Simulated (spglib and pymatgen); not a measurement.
Space group P2₁/c (No. 14); a = 4.3709 Å, b = 6.5191 Å, c = 7.7283 Å, α = 90.00°, β = 122.53°, γ = 90.00°

| atom | site | symmetry | x | y | z |
|---|---|---|---|---|---|
| Rb | 4e | 1 | 0.2152 | 0.3508 | 0.2272 |
| O | 2d | -1 | 0.5000 | 0.0000 | 0.5000 |

How many optical modes are there at Γ, of which symmetry, and which show in IR and Raman spectra?

Point group 2/m, 6 atoms in the primitive cell, 18 modes. Γ = 3Ag + 3Bg + 6Au + 6Bu. Acoustic: Au + 2Bu. IR active: 5Au + 4Bu. Raman active: 3Ag + 3Bg. Silent: none. (Labels as in phonopy's character tables, standard setting.)

Structure: Materials Project mp-755459, relaxed with DFT. Analysis: spglib and pymatgen, 0.01 Å.
